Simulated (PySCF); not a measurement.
Gas-phase reaction: 5 CH3GeH3 + C6H6 + 3 C3H8 → 5 Ge(CH3)4

Energies from PySCF (xtb for GFN2), thermal terms from the rigid-rotor harmonic-oscillator model, ideal gas at 1 bar. † marks an energy on the PBE0/def2-TZVP geometry and frequencies; other levels use their own. 6-31G* has spherical d functions here. All species are closed-shell singlets. Ge: all electrons, no relativistic terms.

BLYP/def2-TZVP† gives ΔH°(298 K) = -346 kJ.

Task: What do HF/6-31G*, PBE/def2-TZVP†, GFN2-xTB give?

Result: HF/6-31G*: -291 kJ; PBE/def2-TZVP†: -442 kJ; GFN2-xTB: 91 kJ. For scale, ΔH°(298 K) is -346 kJ at this level, -509 kJ at ωB97M-V/def2-TZVP†, and runs from -592 to 91 kJ over the 18 levels computed.
